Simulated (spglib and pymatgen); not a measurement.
## Er$_{4}$OsBr$_{4}$: a form to analyse

Space group C2/c (No. 15); a = 12.5033 Å, b = 12.3495 Å, c = 6.5070 Å, α = γ = 90.00°, β = 90.78°

```csv
atom,site,symmetry,x,y,z
Er,8f,1,0.4250,0.3256,0.0111
Er,8f,1,0.1729,0.0753,0.5095
Os,4e,2,0.0000,0.0057,0.2500
Br,8f,1,0.1189,0.6971,0.0941
Br,8f,1,0.1956,0.3877,0.0964
```

**Question.** List the strongest reflections for neutron radiation (λ = 1.5401 Å).

**Answer.** Simulated powder pattern, neutron, λ = 1.5401 Å (kinematic, ideal powder, no thermal factors, coherent scattering alone; the 30 strongest lines at most, above 1 %, up to 2θ = 90°):

| 2θ (°) | d (Å) | I/Imax (%) | hkl |
|---|---|---|---|
| 10.06 | 8.786 | 100 | (110) |
| 27.38 | 3.253 | 23 | (002) |
| 31.13 | 2.870 | 23 | (202) |
| 32.06 | 2.789 | 17 | (420) |
| 32.30 | 2.768 | 16 | (240) |
| 34.10 | 2.626 | 27 | (-2 2 2) |
| 34.81 | 2.574 | 52 | (-4 2 1) |
| 35.11 | 2.553 | 53 | (-2 4 1) |
| 35.12 | 2.552 | 30 | (421) |
| 35.27 | 2.542 | 34 | (241) |
| 35.95 | 2.496 | 34 | (132) |
| 35.95 | 2.495 | 12 | (312) |
| 39.42 | 2.283 | 26 | (511) |
| 39.67 | 2.269 | 20 | (-4 0 2) |
| 40.22 | 2.239 | 14 | (042) |
| 41.64 | 2.166 | 17 | (332) |
| 45.91 | 1.974 | 19 | (620) |
| 46.39 | 1.955 | 21 | (260) |
| 47.82 | 1.900 | 11 | (-1 3 3) |
| 53.12 | 1.722 | 13 | (-4 2 3) |
| 57.01 | 1.614 | 15 | (513) |
| 57.67 | 1.597 | 16 | (114) |
| 67.03 | 1.395 | 14 | (082) |
| 67.05 | 1.394 | 12 | (840) |
| 70.15 | 1.340 | 27 | (-6 6 2) |
| 71.57 | 1.317 | 22 | (752) |
| 73.48 | 1.287 | 22 | (354)+(534) |
| 75.02 | 1.265 | 13 | (912) |
| 75.45 | 1.259 | 15 | (-1 9 2) |
| 76.08 | 1.250 | 14 | (-8 2 3) |

Coordinates from mp-1212840 of the Materials Project (computed, not measured). Analysis: spglib and pymatgen, 0.01 Å.
